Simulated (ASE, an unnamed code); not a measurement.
# Local environments in Sr5P3BrO12 (P6_3/m) (84 atoms)

The cell holds 84 atoms: 20 Sr, 12 P, 4 Br and 48 O. Cell: a = 9.972 Å, b = 9.972 Å, c = 14.428 Å, α = 90.0°, β = 90.0°, γ = 120.0°. It derives from Sr5P3BrO12 (P6_3/m), repeated 1×1×2. Sr5P3BrO12, space group P6_3/m, structure from the Crystallography Open Database, 1 x 1 x 2 conventional cells; every coordinate displaced by a Gaussian of 0.06 Å.

Method: Kohn-Sham DFT, PBE, PAW (set soft_2), plane waves (unnamed code; cutoff 420 eV, Γ point, gaussian smearing of 0.05 eV), at the geometry as built.

The whole cell was solved; only parts of it are printed.

Local excerpt of 46 atoms (numbers count through the whole input) about P54, which bears the longest force; x, y, z are measured from there.

```csv
atom,x,y,z,distance (Å),bonds,Fx,Fy,Fz (eV/Å)
P54,0.00,0.00,0.00,0.00,4,3.16,17.64,0.99
O62,-0.32,-1.34,-0.01,1.37,4,-1.95,-10.75,-0.58
O83,0.85,0.60,1.24,1.62,4,-0.98,-1.91,-1.33
O68,-1.35,0.97,0.15,1.67,4,0.58,-2.24,-1.39
O74,0.82,0.80,-1.26,1.70,4,-2.26,-2.89,0.99
Sr48,2.64,2.12,-0.16,3.39,8,-0.63,0.07,1.85
Sr49,2.52,-2.33,0.00,3.43,8,-0.02,-0.38,0.53
Sr3,-1.23,2.63,-1.87,3.45,9,1.24,0.44,1.44
Sr44,-1.15,2.76,1.73,3.45,9,-0.09,-0.24,0.75
O69,0.52,3.44,0.07,3.48,4,-0.11,1.52,-0.66
Sr47,-3.62,-0.14,0.04,3.63,8,0.38,0.15,0.56
Sr43,-1.10,-3.03,-1.71,3.64,9,-0.15,-0.36,-0.66
O37,1.51,-2.50,-2.30,3.72,4,0.40,0.08,-0.05
Sr46,-1.18,-3.02,1.82,3.72,9,0.20,-1.14,0.16
O71,-0.90,-1.24,3.49,3.81,4,4.44,-2.23,-0.02
Sr50,1.24,0.02,3.61,3.82,8,0.11,-0.37,-0.49
O76,1.58,-2.46,2.47,3.82,4,0.36,1.12,-2.42
O29,-0.82,-1.06,-3.62,3.86,4,-2.17,-1.31,0.20
Sr8,1.09,-0.03,-3.72,3.88,8,2.23,0.44,0.83
O38,-3.01,-0.94,-2.39,3.96,4,-0.90,-0.47,1.54
O77,-3.05,-0.93,2.36,3.97,4,-0.20,-1.24,-0.35
Br59,3.73,-0.16,-1.73,4.12,6,0.56,-0.29,-0.78
O23,-2.02,1.05,-3.55,4.22,4,-0.21,4.49,-0.62
P57,-2.19,-0.57,3.58,4.24,4,-5.78,2.57,2.25
P15,-2.26,-0.39,-3.57,4.24,4,0.13,-5.71,-4.03
Br60,3.89,-0.23,1.74,4.27,6,-0.25,0.36,0.38
O65,-2.16,0.95,3.64,4.34,4,1.07,2.09,0.03
O63,-3.02,-3.15,0.00,4.36,4,1.46,1.44,-0.14
O66,0.74,2.81,3.55,4.58,4,-0.14,-0.96,0.51
O24,0.76,2.83,-3.56,4.61,4,-1.37,-1.02,-0.63
O67,-2.58,3.83,-0.05,4.62,4,-0.03,-0.29,-1.22
O61,-0.10,-4.66,0.02,4.66,4,-1.73,1.71,-1.05
O82,-3.92,2.19,1.35,4.69,4,0.54,0.49,-3.83
O73,-4.01,2.15,-1.31,4.74,4,0.46,-2.61,-3.38
O39,2.99,2.87,-2.31,4.75,4,-0.45,1.12,-2.57
O78,3.03,2.92,2.21,4.75,4,-1.47,0.99,3.83
P53,-3.93,3.03,-0.15,4.96,4,1.03,1.46,9.12
P55,0.51,5.06,0.02,5.09,4,-1.06,-4.40,0.63
P14,1.64,-3.40,-3.56,5.20,4,-1.71,3.79,-0.51
P56,1.67,-3.41,3.65,5.27,4,-6.75,0.28,-4.16
O67,2.40,-4.80,-0.05,5.37,4,-0.03,-0.29,-1.22
P16,2.19,3.37,-3.62,5.41,4,0.96,-4.76,2.98
P58,2.20,3.34,3.66,5.42,4,-0.83,-1.28,-6.04
O28,0.30,-4.14,-3.57,5.47,4,-1.16,-1.45,-0.16
O70,0.30,-4.26,3.52,5.54,4,0.32,1.03,0.90
O75,-0.27,5.43,-1.26,5.58,4,-0.08,0.64,-0.22
```

The column of bonds counts only the pairs O-Sr within 3.23 Å, O-P within 2.11 Å, Sr-Br within 3.73 Å; other neighbours, such as metal atoms beside each other in a compound, aren't counted, and periodic images can show an atom twice.

Local excerpt of 22 atoms (numbers count through the whole input) about Br17, one of the 4 Br atoms; x, y, z are measured from there.

```csv
atom,x,y,z,distance (Å),bonds,Fx,Fy,Fz (eV/Å)
Br17,0.00,0.00,0.00,0.00,6,0.38,0.22,0.24
Sr7,-1.30,-2.13,1.80,3.07,8,-0.07,-0.22,-0.12
Sr50,-2.53,0.24,-1.76,3.09,8,0.11,-0.37,-0.49
Sr51,1.23,-2.28,-1.82,3.17,8,0.17,0.45,0.62
Sr52,1.47,2.28,-1.64,3.17,8,-0.07,-0.56,-1.62
Sr5,2.61,-0.02,1.87,3.21,8,0.64,0.03,-0.65
Sr6,-1.21,2.35,1.84,3.22,8,0.28,-0.31,-0.10
O32,-3.07,0.86,0.51,3.23,4,-0.36,-0.46,1.90
O79,-2.15,-2.35,-0.55,3.23,4,-0.42,3.28,5.81
O81,-0.82,3.10,-0.50,3.25,4,1.22,-0.61,1.59
O33,1.00,-3.08,0.57,3.29,4,-0.34,0.61,0.39
O80,3.30,-0.78,-0.40,3.42,4,0.44,-0.53,-1.43
O31,2.36,2.40,0.59,3.42,4,-0.15,-3.21,-4.31
Br60,0.12,-0.01,-3.63,3.63,6,-0.25,0.36,0.38
Br18,0.12,-0.04,3.69,3.69,6,-0.29,0.54,-0.02
P56,-2.10,-3.19,-1.71,4.18,4,-6.75,0.28,-4.16
P58,-1.57,3.56,-1.71,4.25,4,-0.83,-1.28,-6.04
O76,-2.19,-2.24,-2.90,4.27,4,0.36,1.12,-2.42
P12,-3.82,0.35,1.87,4.27,4,-0.34,0.63,-6.21
P13,1.81,-3.41,1.87,4.29,4,-3.61,-3.80,-3.67
P11,2.30,3.21,1.78,4.33,4,-0.01,8.95,2.75
O41,-3.03,0.77,3.03,4.36,4,2.66,1.00,3.55
```

The column of bonds counts only the pairs O-Sr within 3.23 Å, O-P within 2.11 Å, Sr-Br within 3.73 Å; other neighbours, such as metal atoms beside each other in a compound, aren't counted, and periodic images can show an atom twice.

A closer look about O34, picked at random: 34 atoms, nearest first, numbered in the order of the input, with positions taken from that point.

```csv
atom,x,y,z,distance (Å),bonds,Fx,Fy,Fz (eV/Å)
O34,0.00,0.00,0.00,0.00,4,-0.23,0.03,0.45
P14,0.00,-0.88,1.30,1.57,4,-1.71,3.79,-0.51
O28,-1.34,-1.62,1.30,2.47,4,-1.16,-1.45,-0.16
O22,1.22,-1.74,1.28,2.49,4,2.30,-2.23,0.22
Sr7,0.83,0.17,-2.40,2.54,8,-0.07,-0.22,-0.12
O37,-0.13,0.02,2.57,2.57,4,0.40,0.08,-0.05
Sr8,-0.54,2.49,1.15,2.79,8,2.23,0.44,0.83
Sr4,-2.70,-0.56,-0.56,2.81,9,-0.12,0.39,-0.09
O29,-2.46,1.46,1.24,3.12,4,-2.17,-1.31,0.20
Br18,2.25,2.26,-0.50,3.23,6,-0.29,0.54,-0.02
O25,0.83,-2.22,-2.37,3.35,4,-1.73,-1.24,-0.09
O20,-1.97,1.17,-2.46,3.36,4,-0.01,-1.75,0.69
O42,3.10,-0.69,-1.13,3.37,4,-0.18,0.26,1.51
O41,-0.90,3.07,-1.16,3.40,4,2.66,1.00,3.55
O19,-1.84,-2.03,-2.35,3.61,4,2.11,-2.26,-0.56
Sr9,3.53,-0.02,1.19,3.72,8,-0.48,0.76,0.65
P12,-1.69,2.65,-2.32,3.91,4,-0.34,0.63,-6.21
P11,-0.55,-3.12,-2.42,3.99,4,-0.01,8.95,2.75
Sr2,2.22,-3.28,-0.54,4.00,9,-0.02,-0.13,-0.66
O40,-0.54,-3.89,-1.16,4.10,4,-0.20,-2.42,3.35
Sr43,-2.74,-0.51,3.16,4.21,9,-0.15,-0.36,-0.66
Sr10,-1.46,-4.01,1.23,4.44,8,-0.57,-0.44,-0.18
Br59,2.09,2.36,3.14,4.45,6,0.56,-0.29,-0.78
P15,-3.90,2.13,1.30,4.63,4,0.13,-5.71,-4.03
P13,3.94,-1.11,-2.32,4.70,4,-3.61,-3.80,-3.67
O79,-0.02,-0.05,-4.74,4.74,4,-0.42,3.28,5.81
O36,-3.63,-3.08,0.02,4.76,4,1.03,-1.76,-1.88
O75,3.07,-0.69,3.61,4.79,4,-0.08,0.64,-0.22
O30,-4.49,-1.30,1.22,4.83,4,0.22,6.88,0.70
O33,3.14,-0.78,-3.62,4.86,4,-0.34,0.61,0.39
O35,-4.67,1.52,-0.09,4.92,4,1.62,1.30,2.82
O32,-0.94,3.16,-3.68,4.94,4,-0.36,-0.46,1.90
Sr49,0.89,0.19,4.86,4.95,8,-0.02,-0.38,0.53
O74,-0.82,3.32,3.61,4.97,4,-2.26,-2.89,0.99
```

The column of bonds counts only the pairs O-Sr within 3.23 Å, O-P within 2.11 Å, Sr-Br within 3.73 Å; other neighbours, such as metal atoms beside each other in a compound, aren't counted, and periodic images can show an atom twice.

Neighbours are counted within 3.23 Å (O-Sr), 2.11 Å (O-P), 3.73 Å (Sr-Br).

Length of the force by element and coordination:

```csv
element,coordination,atoms,mean length of the force (eV/Å),spread,least,most
Br,all,4,0.676,0.195,0.501,1.01
O,all,48,2.99,2.01,0.413,10.9
P,all,12,7.63,3.46,4.19,17.9
Sr,all,20,0.964,0.576,0.258,2.43
Sr,8,12,1.02,0.634,0.258,2.43
Sr,9,8,0.871,0.459,0.417,1.95
```

The geometry starts from published positions, was displaced at random and isn't relaxed at this level: its force components are 2.4 eV/Å r.m.s. The published positions, changed by the recipe (random displacements or longer bonds to H), lie far from the minimum at this level of theory. Only the Γ point is sampled, in a cell whose shortest periodic width is 9 Å.

The run (unnamed code, SCF and DOS, PBE, Sr5P3BrO12, 84 atoms, k-mesh 1×1×1, cutoff 420 eV) took 18 s on 4 threads of Arm Neoverse V2, shared host.

[Logs are printed without paths, hosts, clocks, repeated set-up lines and the standing remarks that a program may print on its own settings, such as how far it seeks lower states.]

[Hosts, paths, dates, database ids (printed as entryN), source tags and the programs' standing remarks are cut or masked in the printed files.]
